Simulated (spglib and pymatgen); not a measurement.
```cif
data_H3ClEu2
_chemical_formula_sum 'Eu2 H3 Cl1'
_space_group_name_H-M_alt 'P-3m1'
_space_group_IT_number 164
_space_group_name_Hall '-P 3 2"'
_cell_length_a 4.03179
_cell_length_b 4.03179
_cell_length_c 6.75503
_cell_angle_alpha 90.000
_cell_angle_beta 90.000
_cell_angle_gamma 120.000
loop_
_atom_site_label
_atom_site_type_symbol
_atom_site_symmetry_multiplicity
_atom_site_Wyckoff_symbol
_atom_site_fract_x
_atom_site_fract_y
_atom_site_fract_z
_atom_site_occupancy
Eu1 Eu 2 d 0.33333 0.66667 0.29930 1
H1 H 2 d 0.66667 0.33333 0.34622 1
H2 H 1 b 0.00000 0.00000 0.50000 1
Cl1 Cl 1 a 0.00000 0.00000 0.00000 1
```

Task: Do the factor-group analysis of the Γ-point phonons.

Result: Point group -3m, 6 atoms in the primitive cell, 18 modes. Γ = 2A1g + 2Eg + 4A2u + 4Eu. Acoustic: A2u + Eu. IR active: 3A2u + 3Eu. Raman active: 2A1g + 2Eg. Silent: none. (Labels as in phonopy's character tables, standard setting.)

Structure: Materials Project mp-1018693, relaxed with DFT. By spglib and pymatgen, symprec 0.01 Å.
